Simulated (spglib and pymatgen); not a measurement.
Total pair distribution g(r) of the ideal crystal, all pairs weighted alike, broadened by a Gaussian of σ = 0.08 Å:

```
r (Å) | g(r)
      2.1 |  0.00
      2.2 |  0.02
      2.3 | #### 0.44
      2.4 | ################### 2.20
      2.5 | ############################## 3.56
      2.6 | ############################## 3.53
      2.7 | ################ 1.85
      2.8 | ############## 1.65
      2.9 | #################### 2.42
      3.0 | ##################### 2.46
      3.1 | ######### 1.08
      3.2 | # 0.12
      3.3 |  0.05
      3.4 | ## 0.22
      3.5 | #### 0.42
      3.6 | ### 0.38
      3.7 | # 0.10
      3.8 |  0.01
      3.9 | # 0.12
      4.0 | ###### 0.69
      4.1 | ########### 1.26
      4.2 | ############## 1.67
      4.3 | ############### 1.76
      4.4 | ########## 1.14
      4.5 | ##### 0.64
      4.6 | ######## 0.93
      4.7 | ##### 0.62
      4.8 | ############## 1.61
      4.9 | ######################## 2.89
      5.0 | ############# 1.51
      5.1 | #### 0.49
      5.2 | #### 0.45
      5.3 | ###### 0.76
      5.4 | ########## 1.19
      5.5 | ############## 1.69
      5.6 | ########## 1.15
      5.7 | ## 0.25
      5.8 | # 0.07
      5.9 | ### 0.30
      6.0 | #### 0.45
```

Problem. To which candidate does the pair distribution belong?
A. Yb6Fe23, Fm-3m (No. 225), a = b = c = 11.9394 Å, α = β = γ = 90.00°
B. YbFe2, Fd-3m, origin choice 1 (No. 227), a = b = c = 7.1296 Å, α = β = γ = 90.00°
C. YbZn, Pm-3m (No. 221), a = b = c = 3.6118 Å, α = β = γ = 90.00°
D. YbAg, Pm-3m (No. 221), a = b = c = 3.6438 Å, α = β = γ = 90.00°

Solution. A, Yb6Fe23, Fm-3m (No. 225), a = b = c = 11.9394 Å, α = β = γ = 90.00°

Other candidates: YbZn, DFT-relaxed, Materials Project mp-1703; YbFe2, DFT-relaxed, Materials Project mp-1665; YbAg, DFT-relaxed, Materials Project mp-2266.

Coordinates from mp-669649 of the Materials Project (computed, not measured). Analysis: spglib and pymatgen, 0.01 Å.
